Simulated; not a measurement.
Output of an unnamed-code run (abridged):

```
WARN dft: RAYON_NUM_THREADS=1 ignored (pool sized by the plan → 1); use --threads N
Pseudopotentials: kind: paw
Pseudopotential: K, paw, valence charge 9
Pseudopotential: Pd, paw, valence charge 18
Pseudopotential: F, paw, valence charge 7
Crystal: 7 atoms, lattice volume = 117.537 Å³
Basis set: ecut = 420 eV, 2277 PW (Γ)
Bands: 39, of which v1, the nominal top of the filled ones, is band 32 counted from 1 (31 counted from 0)
Symmetry: 4 space group operations
Space group: C2/m (ITA 12), of the structure as read, at distance tolerance 4.9e-5 Å
k-points: 48 of 150
PAW frozen core: K, regenerated for the run's functional, and the local potential with it
PAW frozen core: Pd, regenerated for the run's functional, and the local potential with it
PAW frozen core: F, regenerated for the run's functional, and the local potential with it
Initial density: superposition of atomic densities (neutral atoms: chi_scale 0, normalization atom), corrected by the library's trained network
Initial wavefunctions: pseudopotential atomic-orbital guess
Eigensolver: davidson
Functional: x = slater, c = lda
SCF iter   1: F=—  HF=-13016.180922 eV  |F-HF|=—  |Δ(HF+E_count)|=         —  Δρ=1.67e-2  dr2=2.17e-1  ethr=1.77e-3  ⟨swp⟩=7.0  Hψ=8003  notcnv=0
all-band conjugate gradients solve this SCF's bands
preconditioner: auto → Resta (q_TF=auto, 2.465 Å⁻¹)
SCF iter   2: F=—  HF=-13016.120073 eV  |F-HF|=—  |Δ(HF+E_count)|=   6.08e-2  Δρ=5.00e-3  dr2=1.38e-2  ethr=3.40e-4  ⟨swp⟩=2.2  Hψ=3690  notcnv=0  defer=110
SCF iter   3: F=—  HF=-13016.116927 eV  |F-HF|=—  |Δ(HF+E_count)|=   3.15e-3  Δρ=2.38e-3  dr2=3.79e-3  ethr=2.16e-5  ⟨swp⟩=2.0  Hψ=2708  notcnv=0  defer=110
SCF iter   4: F=—  HF=-13016.116070 eV  |F-HF|=—  |Δ(HF+E_count)|=   8.58e-4  Δρ=8.97e-4  dr2=7.32e-4  ethr=5.92e-6  ⟨swp⟩=2.4  Hψ=2952  notcnv=0  defer=110
SCF iter   5: F=—  HF=-13016.115940 eV  |F-HF|=—  |Δ(HF+E_count)|=   1.30e-4  Δρ=1.77e-4  dr2=2.41e-5  ethr=1.14e-6  ⟨swp⟩=2.0  Hψ=1954  notcnv=0  defer=110
SCF iter   6: F=—  HF=-13016.115951 eV  |F-HF|=—  |Δ(HF+E_count)|=   1.10e-5  Δρ=2.95e-5  dr2=9.19e-7  ethr=3.77e-8  ⟨swp⟩=2.5  Hψ=2751  notcnv=0  defer=110
SCF iter   7: F=-13016.115951 eV  HF=-13016.115951 eV  |F-HF|=2.20e-8  |Δ(HF+E_count)|=   7.63e-7  Δρ=7.66e-6  dr2=6.92e-8  ethr=1.56e-10  ⟨swp⟩=9.2  Hψ=8404  notcnv=0
SCF 1 converged in 7 iterations: F = -13016.115951 eV  dr2 = 6.92e-8
SCF converged after 7 iterations
Free energy (F): -13016.115951 eV
Harris-Foulkes:  -13016.115951 eV  (|F-HF|=2.20e-8)
Internal energy: -13016.115951 eV  (E = F + TS)
E sigma→0 (E₀):  -13016.115951 eV
Fermi energy:    5.069842 eV
--- Per-component energies (eV) ---
  E_band       = -707.056912
  E_kinetic    = 1837.010843
  E_local      = -6786.313548  (includes V_loc(G=0)·N_el)
  E_nonlocal   = 558.185321
  E_hartree    = 2641.134610
  E_xc         = -743.527982
  E_vxc        = -939.541931  (∫ρ·V_xc dr)
  E_paw        = -5856.854610  (= ΣΔE_a)
  E_vpaw       = -658.684512  (= ΣTr[D̂ρ^β])
  E_aug_tail   = 0.008368  (compensation charges beyond the density's cutoff)
  E_ewald      = -4667.407695
  E_core_change = 1.648741  (= ΣΔE_core)
  E_smearing   = -0.000000  (= −TS)
  E_closure    = 0.000000  (closes the sum)
  Σ components = -13016.115951   (vs F -13016.115951, Δ=0.00e0)
--- Forces (eV/Å), atoms counted from 1 ---
  atom   1  K     -0.04121262     0.00000000    -0.03703565
  atom   2  K      0.04121262    -0.00000000     0.03703565
  atom   3  Pd     0.00000000     0.00000000     0.00000000
  atom   4  F      0.14965038     0.17701459     0.17623914
  atom   5  F     -0.14965038    -0.17701459    -0.17623914
  atom   6  F     -0.14965038     0.17701459    -0.17623914
  atom   7  F      0.14965038    -0.17701459     0.17623914
  max |Σ_I F_I| component: 2.78e-17 eV/Å
--- Stress (GPa, compression-positive) ---
       -2.829575       0.000000      -1.093851
        0.000000      -4.142436       0.000000
       -1.093902       0.000000      -2.812110
  P = ⅓ Tr σ = -3.2614 GPa (-32.614 kbar)
  The stress holds the Pulay correction. Without it, at fixed plane waves, as pw.x and ABINIT print it: P = -3.8610 GPa
--- Band table (eV; the first three rows and the last of 48) ---
  k-point 0: bands = ["-79.1967", "-45.3709", "-45.3484", "-44.2386", "-23.3201", "-23.2121", "-17.6615", "-17.4339", "-17.3527", "-17.3261", "-7.3358", "-7.1016", "-7.0160", "-6.9430", "-6.8981", "-6.8280", "-1.4793", "-1.2720", "-0.4429", [...]
  k-point 1: bands = ["-79.1967", "-45.3709", "-45.3485", "-44.2387", "-23.3095", "-23.2143", "-17.6656", "-17.4390", "-17.3423", "-17.3405", "-7.3170", "-7.1153", "-7.0312", "-6.9690", "-6.9074", "-6.8321", "-1.4797", "-1.2300", "-0.4469", [...]
  k-point 2: bands = ["-79.1967", "-45.3708", "-45.3486", "-44.2389", "-23.2844", "-23.2227", "-17.6737", "-17.4463", "-17.3693", "-17.3242", "-7.2800", "-7.1345", "-7.0590", "-7.0230", "-6.9249", "-6.8484", "-1.4816", "-1.1577", "-0.4409", [...]
  k-point 47: bands = ["-79.1967", "-45.3708", "-45.3487", "-44.2390", "-23.2560", "-23.2342", "-17.6584", "-17.4784", "-17.3821", "-17.3555", "-7.1380", "-7.0694", "-7.0611", "-6.9646", "-6.9093", "-6.8457", "-1.5319", "-1.2053", "-0.6223", [...]
```

The structure:

```
CELL_PARAMETERS angstrom
      4.69973    -2.94865     0.00000
      4.69973     2.94865     0.00000
     -0.08070     0.00000     4.24081
ATOMIC_POSITIONS crystal
  K  0.34892 0.34892 0.28010
  K  0.65108 0.65108 0.71990
  Pd 0.00000 0.00000 0.00000
  F  0.13046 0.65306 0.77830
  F  0.86954 0.34694 0.22170
  F  0.34694 0.86954 0.22170
  F  0.65306 0.13046 0.77830
```

Problem. What input produced this log?

Solution. Other spellings and defaults could give the same log, and not every line can be read from it. The input that was run (DFT, LDA (PW92), plane waves, default PAW files made with PBE):

Input for the unnamed code:
```yaml
crystal:
  lattice:
    - [4.699728, -2.948648, 0.000000]
    - [4.699728, 2.948648, 0.000000]
    - [-0.080702, 0.000000, 4.240807]
  atoms:
    - { symbol: K, position: [0.348920, 0.348920, 0.280100] }
    - { symbol: K, position: [0.651080, 0.651080, 0.719900] }
    - { symbol: Pd, position: [0.000000, 0.000000, 0.000000] }
    - { symbol: F, position: [0.130460, 0.653060, 0.778300] }
    - { symbol: F, position: [0.869540, 0.346940, 0.221700] }
    - { symbol: F, position: [0.346940, 0.869540, 0.221700] }
    - { symbol: F, position: [0.653060, 0.130460, 0.778300] }
basis:
  ecutwfc: 420.0
kpoints:
  mp_grid: { grid: [5, 5, 6] }
hamiltonian:
  xc: lda
  pseudopotentials: { kind: paw }
scf:
  occupations: { method: fermi_dirac, width: 0.02 }
output:
  forces: true
  eigenvalues: true
  stress: true
```

The starting cell comes from a database of computed structures (which also holds hypothetical and non-ambient phases and stackings), without a prior relaxation at this level. Its lattice was rescaled by up to half a per cent. With a pressure of about -3 GPa the cell is away from its equilibrium volume at this level. The unnamed code's pressure includes its estimate of the finite-basis (Pulay) stress. Without the estimate this run gives -3.86 GPa.

The unnamed code is a program for electronic structure.
